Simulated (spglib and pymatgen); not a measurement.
Total pair distribution g(r) of the ideal crystal, all pairs weighted alike, broadened by a Gaussian of σ = 0.08 Å:

(r (Å), g(r)): (1.4, 0.00); (1.5, 0.01); (1.6, 0.18); (1.7, 1.20); (1.8, 2.30); (1.9, 1.26); (2.0, 0.22); (2.1, 0.02); (2.2, 0.20); (2.3, 1.15); (2.4, 1.62); (2.5, 1.38); (2.6, 1.93); (2.7, 1.99); (2.8, 2.08); (2.9, 1.12); (3.0, 0.49); (3.1, 0.76); (3.2, 1.15); (3.3, 0.73); (3.4, 0.33); (3.5, 0.36); (3.6, 0.76); (3.7, 0.99); (3.8, 0.84); (3.9, 0.76); (4.0, 1.49); (4.1, 1.78); (4.2, 1.01); (4.3, 0.62); (4.4, 0.25); (4.5, 0.33); (4.6, 0.98); (4.7, 1.37); (4.8, 1.72); (4.9, 1.98); (5.0, 1.33); (5.1, 0.78); (5.2, 0.64); (5.3, 0.75); (5.4, 1.15); (5.5, 1.06); (5.6, 0.75); (5.7, 1.02); (5.8, 1.37); (5.9, 1.35); (6.0, 0.95)

Problem. Pick the candidate that matches the pair distribution.
A. Er2ReB6, Pbam (No. 55), a = 9.1109 Å, b = 11.4717 Å, c = 3.6495 Å, α = β = γ = 90.00°
B. CrRe5B2, Amm2 (No. 38), a = 7.2122 Å, b = 2.9094 Å, c = 9.3324 Å, α = β = γ = 90.00°
C. Er(ReO4)3, R3c, hexagonal axes (No. 161), a = b = 8.9498 Å, c = 26.3121 Å, α = β = 90.00°, γ = 120.00°

Solution. A, Er2ReB6, Pbam (No. 55), a = 9.1109 Å, b = 11.4717 Å, c = 3.6495 Å, α = β = γ = 90.00°

Other candidates: CrRe5B2, DFT-relaxed, Materials Project mp-1226226; Er(ReO4)3, DFT-relaxed, Materials Project mp-772838.

Coordinates from mp-1201657 of the Materials Project (computed, not measured). (spglib and pymatgen; tolerance 0.01 Å.)
